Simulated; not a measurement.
Unnamed-code run on TiAl (P1, 2 atoms in the cell): self-consistent single point

Computed with PBE (plane waves, PAW; the unnamed code).

The input file:

Input for the unnamed code:
```yaml
# TiAl
crystal:
  lattice:
    - [1.43754600, 0.82996800, 4.59304800]
    - [-1.43754600, 0.82996800, 4.59304800]
    - [0.00000000, -1.65993500, 4.59304800]
  atoms:
    - { symbol: Al, position: [-0.04095200, 0.00193300, 0.02938000] }
    - { symbol: Ti, position: [0.54095200, 0.49806700, 0.47062000] }
kpoints:
  mp_grid: { grid: [14, 14, 14] }
hamiltonian:
  xc: pbe
  pseudopotentials: { kind: paw }
scf:
  occupations: { method: fermi_dirac, width: 0.1 }
output:
  forces: true
  eigenvalues: true
  stress: true
```

The program printed (abridged):

```
WARN basis.ecutwfc = 420 eV, the default
WARN dft: RAYON_NUM_THREADS=1 ignored (pool sized by the plan → 1); use --threads N
basis.fft_grid_basis auto: the FFT boxes are laid along the combinations [[1, 0, -1], [0, 1, -1], [0, 0, 1]] of the cell's own vectors, 2.875, 2.875 and 4.884 …
Pseudopotentials: kind: paw
Pseudopotential: Al, paw, valence charge 3
Pseudopotential: Ti, paw, valence charge 12
Crystal: 2 atoms, lattice volume = 32.880 Å³
Basis set: ecut = 420 eV, 651 PW (Γ), FFT grids on a1−a3, a2−a3, a3, exchange–correlation on 40×40×72 points (8 copies of the dense FFT grid, shifted against one another)
Bands: 12, of which v1, the nominal top of the filled ones, is band 8 counted from 1 (7 counted from 0)
Symmetry: 1 space group operations
Space group: P1 (ITA 1), of the structure as read, at distance tolerance 3.2e-5 Å
k-points: 1376 of 2744 (time reversal used)
Initial density: superposition of atomic densities (neutral atoms: chi_scale 0, normalization atom), corrected by the library's trained network
Initial wavefunctions: pseudopotential atomic-orbital guess
Eigensolver: davidson
Functional: x = pbe(κ = 0.804, μ = 0.2195149727645171), c = pbe(β = 0.06672455060314922)
SCF iter   1: F=—  HF=-3037.504636 eV  |F-HF|=—  |Δ(HF+E_count)|=         —  Δρ=5.90e-3  dr2=1.97e-2  ethr=1.77e-3  ⟨swp⟩=5.0  Hψ=83707  notcnv=0
all-band conjugate gradients solve this SCF's bands
preconditioner: auto → none
SCF iter   2: F=—  HF=-3037.503571 eV  |F-HF|=—  |Δ(HF+E_count)|=   1.06e-3  Δρ=4.36e-3  dr2=1.29e-2  ethr=1.31e-4  ⟨swp⟩=1.0  Hψ=27520  notcnv=0
SCF iter   3: F=—  HF=-3037.501626 eV  |F-HF|=—  |Δ(HF+E_count)|=   1.95e-3  Δρ=8.48e-4  dr2=2.76e-4  ethr=8.63e-5  ⟨swp⟩=1.9  Hψ=18949  notcnv=0
SCF iter   4: F=—  HF=-3037.501614 eV  |F-HF|=—  |Δ(HF+E_count)|=   1.21e-5  Δρ=3.17e-4  dr2=4.40e-5  ethr=1.84e-6  ⟨swp⟩=2.1  Hψ=21768  notcnv=0
SCF iter   5: F=—  HF=-3037.501610 eV  |F-HF|=—  |Δ(HF+E_count)|=   3.44e-6  Δρ=6.46e-5  dr2=1.33e-6  ethr=2.93e-7  ⟨swp⟩=2.5  Hψ=23203  notcnv=0
SCF iter   6: F=—  HF=-3037.501610 eV  |F-HF|=—  |Δ(HF+E_count)|=   8.38e-9  Δρ=2.23e-5  dr2=5.23e-7  ethr=8.85e-9  ⟨swp⟩=2.0  Hψ=21338  notcnv=0
SCF iter   7: F=-3037.501610 eV  HF=-3037.501610 eV  |F-HF|=1.62e-9  |Δ(HF+E_count)|=   1.31e-7  Δρ=6.95e-6  dr2=7.59e-9  ethr=6.67e-10  ⟨swp⟩=2.5  Hψ=54198  notcnv=0
SCF 1 converged in 7 iterations: F = -3037.501610 eV  dr2 = 7.59e-9
SCF converged after 7 iterations
Free energy (F): -3037.501610 eV
Harris-Foulkes:  -3037.501610 eV  (|F-HF|=1.62e-9)
Internal energy: -3037.427678 eV  (E = F + TS)
E sigma→0 (E₀):  -3037.464644 eV
Entropy (-TS):   -0.073932 eV (-36.966 meV/atom)
Fermi energy:    10.821667 eV
--- Per-component energies (eV) ---
  E_band       = -166.014518
  E_kinetic    = 296.486381
  E_local      = -1143.500987  (includes V_loc(G=0)·N_el)
  E_nonlocal   = 19.160053
  E_hartree    = 494.236350
  E_xc         = -137.661713
  E_vxc        = -151.495834  (∫ρ·V_xc dr)
  E_paw        = -1515.427204  (= ΣΔE_a)
  E_vpaw       = -175.138275  (= ΣTr[D̂ρ^β])
  E_aug_tail   = 0.000120  (compensation charges beyond the density's cutoff)
  E_ewald      = -1050.720678
  E_smearing   = -0.073932  (= −TS)
  E_closure    = 0.000000  (closes the sum)
  Σ components = -3037.501610   (vs F -3037.501610, Δ=0.00e0)
--- Forces (eV/Å), atoms counted from 1 ---
  atom   1  Al     0.23617004     0.34790499     0.66208065
  atom   2  Ti    -0.23617001    -0.34790469    -0.66208830
  max |Σ_I F_I| component: 7.65e-6 eV/Å
--- Stress (GPa, compression-positive) ---
        1.838308      -0.641415      -0.770977
       -0.641415       2.625837       0.983440
       -0.770977       0.983439       5.851994
  P = ⅓ Tr σ = 3.4387 GPa (34.387 kbar)
  The stress holds the Pulay correction. Without it, at fixed plane waves, as pw.x and ABINIT print it: P = 3.3980 GPa
--- Band table (eV; the first three rows and the last of 1376) ---
  k-point 0: bands = ["-45.7225", "-22.0641", "-21.6561", "-21.6540", "1.6425", "8.4271", "8.9685", "11.9896", "11.9969", "13.3735", "13.4061", "14.8751"]
  k-point 1: bands = ["-45.7180", "-22.0596", "-21.6849", "-21.6607", "1.7726", "8.4934", "9.0396", "11.8809", "12.0935", "13.3447", "13.4060", "14.9216"]
  k-point 2: bands = ["-45.7051", "-22.0468", "-21.7657", "-21.6791", "2.1589", "8.6099", "9.3099", "11.5790", "12.3946", "13.2260", "13.4207", "15.0751"]
  k-point 1375: bands = ["-45.7224", "-22.0693", "-21.6561", "-21.6541", "2.5864", "5.3990", "10.2976", "11.9766", "11.9870", "13.4330", "13.4595", "17.7410"]
```

The run converged in 7 iterations.

The starting cell was generated: these elements placed on a structure prototype, without a prior relaxation; it need not be a known phase or ordering of this composition. Its atoms were displaced at random. Spin polarisation is off. With a pressure of about 3 GPa the cell is away from its equilibrium volume at this level. The unnamed code's pressure includes its estimate of the finite-basis (Pulay) stress.

Cost on one core of a shared machine: roughly 60 s.
